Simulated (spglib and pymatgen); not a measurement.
**DyY7O12: one structure**

Space group I2₁2₁2₁ (No. 24); a = 10.6039 Å, b = 10.6051 Å, c = 10.6074 Å, α = 90.00°, β = 90.00°, γ = 90.00°

```csv
atom,site,symmetry,x,y,z
Y,4c,..2,0.0000,0.2500,0.5325
Y,8d,1,0.2500,0.2500,0.2500
Y,4a,2..,0.5325,0.0000,0.2500
Y,4b,.2.,0.2500,0.0325,0.5000
Y,4b,.2.,0.2500,0.4674,0.0000
Y,4a,2..,0.0324,0.0000,0.2500
Dy,4c,..2,0.0000,0.2500,0.0326
O,8d,1,0.3483,0.6201,0.1092
O,8d,1,0.1201,0.3909,0.1517
O,8d,1,0.3799,0.1091,0.3483
O,8d,1,0.3909,0.3482,0.1201
O,8d,1,0.1092,0.1517,0.3799
O,8d,1,0.1514,0.1203,0.1091
```

Task: List the spots of the zero-order Laue zone for the beam along [110].

Result: one of each Friedel pair, out to 0.58 1/Å (kinematic intensities, thin crystal, no double diffraction; above 0.5 % of the strongest):

| hkl | g (1/Å) | d (Å) | I (%) |
|---|---|---|---|
| 1 -1 2 | 0.231 | 4.330 | 3.2 |
| 1 -1 -2 | 0.231 | 4.330 | 3.2 |
| 2 -2 2 | 0.327 | 3.062 | 100 |
| 2 -2 -2 | 0.327 | 3.062 | 100 |
| 004 | 0.377 | 2.652 | 27 |
| 1 -1 4 | 0.400 | 2.500 | 2.4 |
| 1 -1 -4 | 0.400 | 2.500 | 2.4 |
| 3 -3 2 | 0.442 | 2.261 | 4.8 |
| 3 -3 -2 | 0.442 | 2.261 | 4.8 |
| 4 -4 0 | 0.533 | 1.875 | 66 |
| 3 -3 4 | 0.550 | 1.819 | 1.7 |
| 3 -3 -4 | 0.550 | 1.819 | 1.7 |
| 006 | 0.566 | 1.768 | 0.7 |
| 1 -1 6 | 0.581 | 1.721 | 2.9 |
| 1 -1 -6 | 0.581 | 1.721 | 2.9 |

Structure: Materials Project mp-766292, relaxed with DFT. Worked out with spglib and pymatgen to 0.01 Å.
